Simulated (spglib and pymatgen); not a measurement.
The cell below is in an arbitrary setting: basis, origin, orientation and order of atoms are not standard.

```yaml
crystal:
  lattice:
    - [-9.38095, -1.54128, -1.42533]
    - [9.13549, -6.09205, -2.34748]
    - [1.12117, -7.19046, 0.39629]
  atoms:
    - { symbol: H, position: [0.72176, 0.24603, 0.35057] }
    - { symbol: H, position: [0.22176, 0.58459, 0.88835] }
    - { symbol: H, position: [0.22176, 0.24603, 0.72691] }
    - { symbol: H, position: [0.72176, 0.58459, 0.51201] }
    - { symbol: Ni, position: [0.22176, 0.56641, 0.68738] }
    - { symbol: Ni, position: [0.72176, 0.26421, 0.55154] }
    - { symbol: Ni, position: [0.22176, 0.26421, 0.48958] }
    - { symbol: Ni, position: [0.72176, 0.56641, 0.74934] }
    - { symbol: Pr, position: [0.22176, 0.85431, 0.66723] }
    - { symbol: Pr, position: [0.72176, 0.85431, 0.19369] }
    - { symbol: Pr, position: [0.22176, 0.97631, 0.04523] }
    - { symbol: Pr, position: [0.72176, 0.97631, 0.57169] }
    - { symbol: Sn, position: [0.72176, 0.59685, 0.09576] }
    - { symbol: Sn, position: [0.72176, 0.23377, 0.95884] }
    - { symbol: Sn, position: [0.22176, 0.23377, 0.14316] }
    - { symbol: Sn, position: [0.22176, 0.59685, 0.28008] }
```

Question: Find the space group, the conventional cell and the occupied Wyckoff positions.

Answer: Orthorhombic, point group mmm, Pearson symbol oP16; the primitive cell holds 16 atoms. Sites, in one of the equivalent choices of origin:

Space group Pnma (No. 62); a = 7.288 Å, b = 4.410 Å, c = 8.542 Å, α = β = γ = 90.00°

```
atom  site  symmetry       x       y       z
----  ----  --------  ------  ------  ------
Pr      4c       .m.  0.0132  0.7500  0.3110
Ni      4c       .m.  0.2190  0.2500  0.0989
Sn      4c       .m.  0.3422  0.2500  0.4315
H       4c       .m.  0.4382  0.2500  0.0807
```

Structure: Materials Project mp-510579, relaxed with DFT. Analysis: spglib and pymatgen, 0.01 Å.
